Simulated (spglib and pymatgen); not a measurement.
Space group Cmcm (No. 63); a = 4.102 Å, b = 9.812 Å, c = 7.136 Å, α = β = γ = 90.00°

```json
[
 {"atom": "Yb", "site": "4c", "symmetry": "m2m", "x": "0.0000", "y": "0.4465", "z": "0.2500"},
 {"atom": "Al", "site": "8f", "symmetry": "m..", "x": "0.0000", "y": "0.1631", "z": "0.0570"},
 {"atom": "Ni", "site": "4c", "symmetry": "m2m", "x": "0.0000", "y": "0.7199", "z": "0.2500"}
]
```

Expand the sites to the full conventional cell.

16 atoms, in fractional coordinates:

| atom | x | y | z |
|---|---|---|---|
| Yb | 0.0000 | 0.4465 | 0.2500 |
| Yb | 0.0000 | 0.5535 | 0.7500 |
| Yb | 0.5000 | 0.0535 | 0.7500 |
| Yb | 0.5000 | 0.9465 | 0.2500 |
| Al | 0.0000 | 0.1631 | 0.0570 |
| Al | 0.0000 | 0.1631 | 0.4430 |
| Al | 0.0000 | 0.8369 | 0.5570 |
| Al | 0.0000 | 0.8369 | 0.9430 |
| Al | 0.5000 | 0.3369 | 0.5570 |
| Al | 0.5000 | 0.3369 | 0.9430 |
| Al | 0.5000 | 0.6631 | 0.0570 |
| Al | 0.5000 | 0.6631 | 0.4430 |
| Ni | 0.0000 | 0.2801 | 0.7500 |
| Ni | 0.0000 | 0.7199 | 0.2500 |
| Ni | 0.5000 | 0.2199 | 0.2500 |
| Ni | 0.5000 | 0.7801 | 0.7500 |

Structure: Materials Project mp-12782, relaxed with DFT. Analysis: spglib and pymatgen, 0.01 Å.
